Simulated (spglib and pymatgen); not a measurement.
A powder of Ta(BMo)2 is tetragonal.

Simulated powder pattern, Cu Kα, λ = 1.54184 Å (kinematic, ideal powder, no thermal factors, no anomalous dispersion; the 18 strongest lines at most, above 1 %, up to 2θ = 90°):

```csv
2θ (°),I/Imax (%)
20.50,51
32.68,36
34.91,79
40.83,100
41.70,33
43.53,42
46.90,58
50.95,8.7
55.48,9.7
57.76,15
62.51,8.5
67.87,14
68.49,12
69.82,11
71.74,29
73.73,12
77.48,27
86.56,18
```

**Question.** Index the lines and give the lattice centring and cell parameters.

**Answer.** Centring P, a = b = 6.1265 Å, c = 3.1923 Å, α = β = γ = 90.00°. Lines: 20.50° (110), 32.68° (210), 34.91° (111), 40.83° (201), 41.70° (220), 43.53° (211), 46.90° (310), 50.95° (221), 55.48° (311), 57.76° (002), 62.51° (410), 67.87° (401), 68.49° (420), 69.82° (411), 71.74° (331), 73.73° (222), 77.48° (312), 86.56° (511). The structure behind the pattern has space group P4/mbm (No. 127); the lines alone need not fix it.

Structure: Materials Project mp-1079659, relaxed with DFT. Worked out with spglib and pymatgen to 0.01 Å.
